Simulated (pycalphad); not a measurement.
**Phase fractions of Al-4.095Sn-1.511Zn (wt.%)**

Computed with pycalphad from the COST 507 light-alloy database (1999), at 1 atm. These are 1990s assessments: newer ones move some temperatures and phases. Amounts are mole fractions of atoms.

```
T (°C)  liquid    fcc  bct (Sn)
------  ------  -----  --------
667      1.000      -         -
627      0.161  0.839         -
587      0.033  0.967         -
547      0.014  0.986         -
507      0.012  0.988         -
467      0.011  0.989         -
427      0.011  0.989         -
387      0.011  0.989         -
347      0.010  0.990         -
307      0.010  0.990         -
267      0.010  0.990         -
227      0.010  0.990         -
187          -  0.990     0.010
147          -  0.990     0.010
107          -  0.990     0.010
```
